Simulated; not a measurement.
# Optical spectrum of YPO4 (I4_1/amd) with electron-hole interaction

How strongly are electron and hole bound in YPO4 (I4_1/amd), and what does that do to ε₂?

Calculated with an electronic-structure code; G0W0 and the Bethe-Salpeter equation on r2SCAN, plane waves, PAW.

The database entry behind the starting cell differs from later determinations by our own check (impure mineral, about 0.2 % long), so it need not match the best structure at ambient conditions.

### 1. Starting point

The structure is tetragonal, space group I4_1/amd (No. 141). The conventional cell has a = 6.895 Å, b = 6.895 Å, c = 6.028 Å, α = 90.00°, β = 90.00°, γ = 90.00°. Nearest to Y lie 8 O at 2.31 to 2.38 Å. P has 4 O at 1.54 Å nearest. O has 1 P at 1.54 Å and 2 Y at 2.31 to 2.38 Å nearest. Farther neighbours and most contacts between anions are not listed.

As a file:

```cif
data_structure
_symmetry_space_group_name_H-M 'I4_1/amd:1'
_symmetry_Int_Tables_number 141
_cell_length_a 6.8947
_cell_length_b 6.8947
_cell_length_c 6.0276
_cell_angle_alpha 90.000
_cell_angle_beta 90.000
_cell_angle_gamma 90.000
_cell_volume 286.53
loop_
_atom_site_label
_atom_site_type_symbol
_atom_site_symmetry_multiplicity
_atom_site_Wyckoff_symbol
_atom_site_fract_x
_atom_site_fract_y
_atom_site_fract_z
_atom_site_occupancy
Y1 Y 4 a 0.00000 0.50000 0.25000 1
P1 P 4 b 0.00000 0.00000 0.50000 1
O1 O 16 h 0.50000 0.32530 0.84080 1
```

The cell and positions come from the Crystallography Open Database and are kept as given unless a step says otherwise.

### 2. G0W0 for the gap opening

G0W0 replaces the xc potential by the self-energy, built once from these orbitals. Only a window of levels is corrected, while the sums run over the empty bands that the input names. This step takes PAW set soft_1 files.

This step: G0W0 on r2SCAN, plane waves, PAW; PAW set soft_1.

input.yaml reads:

```yaml
crystal:
  lattice:
    - [-3.44735, 3.44735, 3.0138]
    - [3.44735, -3.44735, 3.0138]
    - [3.44735, 3.44735, -3.0138]
  atoms:
    - { symbol: "Y", position: [0.75, 0.25, 0.5] }
    - { symbol: "Y", position: [0.0, 0.0, 0.0] }
    - { symbol: P, position: [0.5, 0.5, 0.0] }
    - { symbol: P, position: [0.25, 0.75, 0.5] }
    - { symbol: O, position: [0.1661, 0.3408, 0.8253] }
    - { symbol: O, position: [0.0908, 0.7655, 0.6747] }
    - { symbol: O, position: [0.5155, 0.3408, 0.1747] }
    - { symbol: O, position: [0.0908, 0.4161, 0.3253] }
    - { symbol: O, position: [0.5839, 0.9092, 0.6747] }
    - { symbol: O, position: [0.6592, 0.8339, 0.1747] }
    - { symbol: O, position: [0.2345, 0.9092, 0.3253] }
    - { symbol: O, position: [0.6592, 0.4845, 0.8253] }
kpoints:
  mp_grid: { grid: [4, 4, 4] }
hamiltonian:
  xc: r2scan
  pseudopotentials: { kind: paw, paw: { folder: soft_1 } }
scf:
  occupations: { method: fixed }
gw:
  n_empty_bands: 597
  ecut_chi: 150
  qp_bands: [v4, c4]
  qp_kpoints: band_edges
  screening: { model: contour_deformation }
```

Started as:

```bash
$ dft run input.yaml --threads 24 --pin off --max-ram 110592MiB --backend cuda --events-out ev --progress --plain --runs-dir out --devices 1 --max-vram 157GiB
```

Numbers of over 12 decimals in the logs are rounded to 6 here.

The log of the run:

```text
GPUs: using 1 of 1 available (devices: 1).
Engine: dft, aarch64-unknown-linux-gnu
Pseudopotentials: kind: paw
Pseudopotential: Y, paw, valence charge 11, recommended cutoff 500 eV (meta_gga), soft_1/Y.paw
Pseudopotential: P, paw, valence charge 5, recommended cutoff 500 eV (meta_gga), soft_1/P.paw
Pseudopotential: O, paw, valence charge 6, recommended cutoff 500 eV (meta_gga), soft_1/O.paw
Functional definition: r2SCAN
  parameter k0 = 0.174
  parameter k1 = 0.065
  parameter a1 = 4.9479
  exchange = r2scan_x(k0 = k0, k1 = k1, a1 = a1)
  correlation = r2scan_c
[...]
Crystal: 12 atoms, lattice volume = 143.267 Å³
Basis set: ecut = 500 eV, 3683 PW (Γ), exchange–correlation on 180×180×180 points (64 copies of the dense FFT grid, shifted against one another)
Bands: 52, of which v1, the nominal top of the filled ones, is band 40 counted from 1 (39 counted from 0)
Symmetry: 16 space group operations
Space group: I41/amd (ITA 141), of the structure as read, at distance tolerance 5.2e-5 Å
k-points: 13 of 64
Non-local potential: Y, projectors of the file, l = 0: 3, l = 1: 2, l = 2: 2, l = 3: 1
Non-local potential: P, projectors of the file, l = 0: 2, l = 1: 2, l = 2: 1
Non-local potential: O, projectors of the file, l = 0: 2, l = 1: 2, l = 2: 1
PAW form: soft (Blöchl's): semilocal exchange-correlation on the pseudo side does not see the compensation charge
PAW frozen core: Y, regenerated for the run's functional (the file was generated under x = pbe(κ = 0.804, μ = 0.219515), c = pbe(β = 0.066725))
PAW frozen core: P, regenerated for the run's functional (the file was generated under x = pbe(κ = 0.804, μ = 0.219515), c = pbe(β = 0.066725))
[...]
SCF iter   5: F=—  HF=-13805.349335 eV  |F-HF|=—  |Δ(HF+E_count)|=   3.50e-3  Δρ=6.57e-4  dr2=5.80e-4  dr2_τ=8.26e-5  ethr=2.49e-5  ⟨swp⟩=2.7  Hψ=1038  notcnv=0  defer=130
SCF iter   6: F=—  HF=-13805.349660 eV  |F-HF|=—  |Δ(HF+E_count)|=   3.26e-4  Δρ=1.34e-4  dr2=1.85e-5  dr2_τ=1.95e-6  ethr=7.25e-7  ⟨swp⟩=2.2  Hψ=1094  notcnv=0  defer=130
SCF iter   7: F=—  HF=-13805.349668 eV  |F-HF|=—  |Δ(HF+E_count)|=   7.99e-6  Δρ=2.30e-5  dr2=6.45e-7  dr2_τ=6.17e-8  ethr=2.31e-8  ⟨swp⟩=2.3  Hψ=1117  notcnv=0  defer=126
SCF iter   8: F=-13805.349669 eV  HF=-13805.349669 eV  |F-HF|=1.23e-8  |Δ(HF+E_count)|=   2.55e-7  Δρ=4.13e-6  dr2=2.89e-8  dr2_τ=3.42e-9  ethr=1.25e-10  ⟨swp⟩=16.6  Hψ=3593  notcnv=0
SCF 1 converged in 8 iterations: F = -13805.349669 eV  dr2 = 2.89e-8
[...]
SCF converged after 8 iterations
[...]
4    44     14.2967   -10.1505    -4.5893   -16.0956  0.8413    15.6660    15.6525  root
     5    37      5.5139   -25.5601     4.1982   -20.2450  0.7979     4.3855     4.3970  root
     5    38      5.5581   -26.0260     4.1452   -20.8160  0.7999     4.4835     4.4934  root
     5    39      6.1344   -26.4253     4.2424   -21.1432  0.7984     5.0854     5.0948  root
     5    40      6.1971   -26.8364     4.1619   -21.6851  0.8014     5.1997     5.2077  root
     5    41     13.3085    -9.4211    -4.4219   -15.1358  0.8417    14.6137    14.6013  root
     5    42     13.4884    -8.7221    -4.7194   -14.7502  0.8427    14.8106    14.7970  root
     5    43     14.0467    -9.9109    -4.4841   -15.7010  0.8440    15.3647    15.3527  root
[...]
11    41     13.3550    -8.9993    -4.5377   -14.8150  0.8434    14.6452    14.6329  root
    11    42     13.3550    -8.9993    -4.5377   -14.8150  0.8434    14.6452    14.6329  root
    11    43     14.0992    -9.8616    -4.5379   -15.7160  0.8437    15.4282    15.4157  root
    11    44     14.0992    -9.8616    -4.5379   -15.7160  0.8437    15.4282    15.4157  root
```

Wall time 13 s (1 × NVIDIA GB200 with 24 threads of Arm Neoverse V2, shared host); peak memory 3.3 GiB.

Reading the cycles: dr2 is the Hartree energy of the density residual (eV), the measure of convergence; HF is the Harris–Foulkes estimate of the energy, which meets the free energy F at convergence.

Numbers from this step:

```
bands summed                                 : 637
RPA ε∞ on this mesh (eigenvalues)            : 2.805, 2.805, 3.136
plane waves in the screening matrix          : 603
q-points in the mesh                         : 64
G0W0 gap on the mesh                         : 8.849 eV
k of the valence top                         : 0, 0, 0
k of the conduction bottom                   : 0, 0, 0.25
starting gap on the mesh                     : 6.630 eV
Z at the valence top                         : 0.7988
Z at the conduction bottom                   : 0.8472
least direct G0W0 gap on the computed points : 8.908 eV
```

The gap on the mesh goes from 6.63 eV to 8.85 eV, a correction of +2.22 eV. Between the two edge states, bare exchange in place of the xc potential would open the gap by 10.88 eV, and correlation takes back 8.66 eV.

The least gap on the mesh changes by +2.219 eV and the levels at the start's least direct gap part by 2.252 eV; the latter is taken as a rigid shift (scissors) of the empty bands in the next step. The least direct G0W0 gap computed here is 8.908 eV, against 9.064 eV with the rigid shift.

### 3. Excitons and spectrum

Optical absorption needs the electron-hole interaction, solved here in a basis of vertical transitions on the mesh. The screening is rebuilt for this mesh, statically, with 232 empty bands and 150 eV, which need not match the G0W0 run that gave the shift.

This step: Bethe-Salpeter equation with static RPA screening on r2SCAN, plane waves, PAW; PAW set soft_1.

input.yaml: that of step 2 with these lines changed.

```diff
@@ -26,6 +26,14 @@
 gw:
-  n_empty_bands: 597
+  n_empty_bands: 232
   ecut_chi: 150
-  qp_bands: [v4, c4]
-  qp_kpoints: band_edges
-  screening: { model: contour_deformation }
+  qp_bands: [v1, c1]
+  qp_kpoints: []
+  bse:
+    transition_bands: [v17, c8]
+    qp_source: scissors
+    spin: both
+    broadening: 0.15
+    e_max: 15
+    de: 0.1
+    n_excitons: 12
+    scissors: 2.252
```

The log of the run:

```text
GPUs: using 1 of 1 available (devices: 1).
[...]
device memory: the entry about to start is reckoned to put 7.9 GiB on a device that reports 182.5 GiB free (of which the cap on the GPU budget leaves the run 157.0 GiB)
GPU FFT provider: cuFFT
GPU libraries: cuBLAS 13.8.1, cuFFT 12.4.0, cuSOLVER 12.3.2
GPU matrix products: emulated (plane waves: as basis.precision tells), large ones in fixed point in workspaces of 1.00 GiB
Crystal: 12 atoms, lattice volume = 143.267 Å³
Basis set: ecut = 500 eV, 3683 PW (Γ), exchange–correlation on 180×180×180 points (64 copies of the dense FFT grid, shifted against one another)
Bands: 52, of which v1, the nominal top of the filled ones, is band 40 counted from 1 (39 counted from 0)
Symmetry: 16 space group operations
[...]
k-points: 13 of 64
[...]
GPU buffer pool allocated for 91125 grid points (all kernels)
GPU transforms: local potential and band sums: pruned to the plane-wave sphere, on 45×45×45
[...]
SCF iter   1: F=—  HF=-13808.523578 eV  |F-HF|=—  |Δ(HF+E_count)|=         —  Δρ=9.38e-2  dr2=1.55e1  dr2_τ=1.68e0  ethr=3.10e-3  ⟨swp⟩=4.7  Hψ=2609  notcnv=0  defer=123
[...]
SCF iter   8: F=-13805.349669 eV  HF=-13805.349669 eV  |F-HF|=1.23e-8  |Δ(HF+E_count)|=   2.55e-7  Δρ=4.13e-6  dr2=2.89e-8  dr2_τ=3.42e-9  ethr=1.25e-10  ⟨swp⟩=16.6  Hψ=3593  notcnv=0
SCF 1 converged in 8 iterations: F = -13805.349669 eV  dr2 = 2.89e-8
[...]
NSCF: frozen V_eff on 13 k-points
the band table was solved once the SCF had ended and its energy, with any forces and stress, was formed, with the checks that follow a solve (2875 applications of the Hamiltonian). They found nothing against the state; the energy, forces and stress were not computed again (output.eigenvalues in the input reference)
[...]
G₀W₀ screening: q 1/13
[... further progress lines ...]
BSE kernel: spin channel 1/2
BSE solve: spin channel 1/2
BSE kernel: spin channel 2/2
BSE solve: spin channel 2/2
[...]
SCF converged after 8 iterations
Free energy (F): -13805.349669 eV
[...]
Internal energy: -13805.349669 eV  (E = F + TS)
E sigma→0 (E₀):  -13805.349669 eV
Fermi energy:    6.336099 eV
[...]
--- Band table (eV; the first three rows and the last of 13) ---
  k-point 0: bands = [... 36 lower, 5.8199, 5.8386, 5.8386, 6.3361, 13.1590, 13.2350, 13.9841, 14.3812, ... 8 higher]
  k-point 1: bands = [... 36 lower, 5.7634, 5.7867, 5.8224, 6.1541, 12.9659, 13.5399, 13.8086, 14.1652, ... 8 higher]
  k-point 2: bands = [... 36 lower, 5.5927, 5.5927, 5.8726, 5.8726, 13.0356, 13.0356, 14.1246, 14.1246, ... 8 higher]
  k-point 12: bands = [... 36 lower, 5.3231, 5.3231, 5.6552, 5.6552, 13.7331, 13.7331, 14.3486, 14.3486, ... 8 higher]
--- G₀W₀: static screening alone, 64 q-points, 232 empty bands' worth ---
  eigenvalues of the whole cell's RPA ε∞ on this k-mesh (on a slab, of 1 + 4πα/V) = 2.8019, 2.8019, 3.1316; static W/v taken at q = 0 is 0.343614
  bands read: the sum over 272 bands ends inside a degenerate multiplet in 1 slot, whose members it reads at an even weight; the widest, k=0: bands 272 to 273 (counted from 1) at 1/2 each
  no quasiparticle row is asked (gw.qp_kpoints: []): no self-energy is formed
--- BSE, the full Hamiltonian: transition bands 24..48 (1-based), QP source scissors Δ = 2.2520 eV, η = 0.1500 eV ---
  direct gap over the transition bands E_g = 9.0638 eV
  independent-particle ε₂ (isotropic): the first peak in photon energy that reaches 0.5 of the largest value on the photon grid stands at 10.9000 eV
  singlet: D = 8800 transitions (at most N_k N_v N_c = 64·18·8), matrices of 77.44 MB by symmetry, their asymmetry as assembled 6.61e-14
    solver: dense (8800 poles)
    ε₂ (isotropic): the first peak in photon energy that reaches 0.5 of the largest value on the photon grid stands at 8.0000 eV
    lowest excitons Ω (binding E_g − Ω): Ω1 = 7.8581 eV (1.2056 eV) Ω2 = 7.9181 eV (1.1456 eV) Ω3 = 7.9181 eV (1.1456 eV)
  triplet (exchange-off; dark — its exciton energies are the physical product): D = 8800 transitions (at most N_k N_v N_c = 64·18·8), matrices of 77.44 MB by symmetry, their asymmetry as assembled 6.61e-14
    solver: dense (8800 poles)
[...]
```

Wall time 7.3 s (1 × NVIDIA GB200 with 24 threads); peak memory 3.1 GiB; 59 s of CPU time.

This step gave:

- RPA ε∞ on this mesh (eigenvalues): 2.802, 2.802, 3.132
- lowest singlet exciton: 7.858 eV
- binding of the lowest state below the direct gap: 1.206 eV
- first strong exciton (over a fiftieth of the strongest listed): 7.995 eV
- direct gap of the transition levels: 9.064 eV
- transitions in the window: 8800
- lowest triplet exciton: 7.711 eV
- triplet binding: 1.353 eV

The binding is 1.8 times the screened Coulomb term of one mesh cell (0.67 eV), so it is not shown settled.

The lowest singlet stands at 7.858 eV, 1.206 eV under the least direct gap on its mesh.

Singlet. Lines of the exciton spectrum (strongest = 100):

| position (eV) | lines merged | label | weight, relative |
| --- | --- | --- | --- |
| 7.858 | 1 | binding 1.206 eV | 0.0 |
| 7.918 | 2 | binding 1.146 eV | 0.0 |
| 7.995 | 2 | binding 1.069 eV | 100 |
| 8.044 | 1 | binding 1.020 eV | 0.0 |
| 8.065 | 1 | binding 0.999 eV | 0.0 |
| 8.120 | 1 | binding 0.944 eV | 32 |
| 8.136 | 2 | binding 0.927 eV | 0.0 |
| 8.161 | 2 | binding 0.903 eV | 0.1 |

Labels count from the least direct gap. A state built on deeper or higher bands can be bound though it lies near or above that gap.

The ε₂ has structure finer than the step of the table below, so its rows give means over 1 eV, whole bins alone (the curve runs from 0 to 15 eV). Peaks (eV: height): BSE xx=yy 8.0: 4.20, 9.4: 5.14; BSE zz 8.2: 4.18, 9.0: 6.82, 9.6: 3.95, 10.7: 3.93; no interaction, no local fields xx=yy 10.9: 3.35; no interaction, no local fields zz 11.0: 4.99, 11.9: 4.59.

Lorentzian half-width 0.15 eV; transition window only. Limits: finite bands, cutoff and mesh; no spin-orbit coupling; exciton not shown settled in the k mesh. ε₂ against photon energy; means over each step:

| photon energy (eV) | BSE xx=yy | BSE zz | no interaction, no local fields xx=yy | no interaction, no local fields zz |
| --- | --- | --- | --- | --- |
| 1 | 0.00250 | 0.00351 | 0.00145 | 0.00202 |
| 2 | 0.00539 | 0.00755 | 0.00305 | 0.00425 |
| 3 | 0.00924 | 0.0129 | 0.00500 | 0.00694 |
| 4 | 0.0152 | 0.0210 | 0.00761 | 0.0105 |
| 5 | 0.0259 | 0.0355 | 0.0114 | 0.0157 |
| 6 | 0.0517 | 0.0679 | 0.0178 | 0.0243 |
| 7 | 0.176 | 0.190 | 0.0305 | 0.0407 |
| 8 | 1.83 | 2.21 | 0.0672 | 0.0839 |
| 9 | 2.77 | 4.60 | 0.585 | 0.556 |
| 10 | 2.53 | 3.18 | 1.53 | 2.06 |
| 11 | 1.75 | 2.63 | 2.89 | 4.22 |
| 12 | 0.973 | 1.49 | 2.50 | 3.91 |
| 13 | 0.374 | 0.477 | 1.98 | 2.68 |
| 14 | 0.212 | 0.294 | 0.779 | 1.19 |

### 4. The same with G0W0 levels in place of the rigid shift

Each level now takes its own G0W0 correction in place of one rigid shift; window or cutoffs may differ too, as the input shows.

input.yaml: that of step 3 with these lines changed.

```diff
@@ -26,14 +26,13 @@
 gw:
-  n_empty_bands: 232
+  n_empty_bands: 427
   ecut_chi: 150
   qp_bands: [v1, c1]
-  qp_kpoints: []
+  screening: { model: contour_deformation }
   bse:
-    transition_bands: [v17, c8]
-    qp_source: scissors
+    transition_bands: [v6, c7]
+    qp_source: gw
     spin: both
     broadening: 0.15
-    e_max: 15
+    e_max: 13
     de: 0.1
     n_excitons: 12
-    scissors: 2.252
```

The log of the run:

```text
GPUs: using 1 of 1 available (devices: 1).
[...]
Crystal: 12 atoms, lattice volume = 143.267 Å³
Basis set: ecut = 500 eV, 3683 PW (Γ), exchange–correlation on 180×180×180 points (64 copies of the dense FFT grid, shifted against one another)
Bands: 52, of which v1, the nominal top of the filled ones, is band 40 counted from 1 (39 counted from 0)
Symmetry: 16 space group operations
[...]
k-points: 13 of 64
[...]
SCF iter   1: F=—  HF=-13808.523578 eV  |F-HF|=—  |Δ(HF+E_count)|=         —  Δρ=9.38e-2  dr2=1.55e1  dr2_τ=1.68e0  ethr=3.10e-3  ⟨swp⟩=4.7  Hψ=2609  notcnv=0  defer=123
[...]
SCF iter   8: F=-13805.349669 eV  HF=-13805.349669 eV  |F-HF|=1.23e-8  |Δ(HF+E_count)|=   2.55e-7  Δρ=4.13e-6  dr2=2.89e-8  dr2_τ=3.42e-9  ethr=1.25e-10  ⟨swp⟩=16.6  Hψ=3593  notcnv=0
SCF 1 converged in 8 iterations: F = -13805.349669 eV  dr2 = 2.89e-8
[...]
9    44     14.2296   -10.2848    -4.4648   -16.1579  0.8454    15.6515    15.6379  root
     9    45     14.4618   -10.4813    -4.6020   -16.5798  0.8411    15.9750    15.9582  root
     9    46     14.7159   -10.3503    -4.6835   -16.5467  0.8369    16.2475    16.2288  root
     9    47     14.8022   -10.4878    -4.6351   -16.6399  0.8374    16.3374    16.3192  root
    10    35      5.3870   -26.0045     4.2800   -20.7111  0.7996     4.3645     4.3736  root
    10    36      5.4571   -26.0419     4.2873   -20.7191  0.8004     4.4121     4.4216  root
    10    37      5.5828   -25.7999     4.2113   -20.6006  0.8001     4.5864     4.5949  root
[...]
12    44     14.3486   -10.8605    -4.5385   -16.9181  0.8430    15.8838    15.8677  root
    12    45     14.5761   -10.3046    -4.4687   -16.2260  0.8393    16.0448    16.0288  root
    12    46     14.5761   -10.3046    -4.4687   -16.2260  0.8393    16.0448    16.0288  root
    12    47     14.7316   -10.6532    -4.5187   -16.6487  0.8406    16.2247    16.2084  root
[...]
direct gap over the transition bands E_g = 8.8835 eV
[...]
solver: dense (2760 poles)
[...]
solver: dense (2760 poles)
[...]
[key lines of the parts left out:]
SCF converged after 8 iterations
```

Wall time 13 s (1 × NVIDIA GB200 with 24 threads); peak memory 3.1 GiB; 54 s of CPU time.

Numbers from this step:

```
RPA ε∞ on this mesh (eigenvalues)                              : 2.805, 2.805, 3.135
lowest singlet exciton                                         : 7.931 eV
binding of the lowest state below the direct gap               : 0.9520 eV
first strong exciton (over a fiftieth of the strongest listed) : 8.087 eV
direct gap of the transition levels                            : 8.883 eV
transitions in the window                                      : 2760
lowest triplet exciton                                         : 7.831 eV
triplet binding                                                : 1.053 eV
```

The binding is 1.4 times the screened Coulomb term of one mesh cell (0.67 eV), so it is not shown settled.

The lowest singlet stands at 7.931 eV, 0.952 eV under the least direct gap on its mesh; the first exciton run gave 7.858 eV and 1.206 eV.

(Part 1 of 2 ends here.)

[Paths, hosts, dates, memory and timing lines, banners, echoed tables and standing remarks are left out of the program output.]

[Logs are printed without paths, hosts, clocks, repeated set-up lines and the standing remarks that a program may print on its own settings, such as how far it seeks lower states.]

[Runs of the session that timed out or met a known fault of the program may be left out.]

[Cells called generated may have been cut or substituted from an entry of the Crystallography Open Database or the Materials Project.]

[Hosts, paths, dates, database ids (printed as entryN), source tags and the programs' standing remarks are cut or masked in the printed files.]
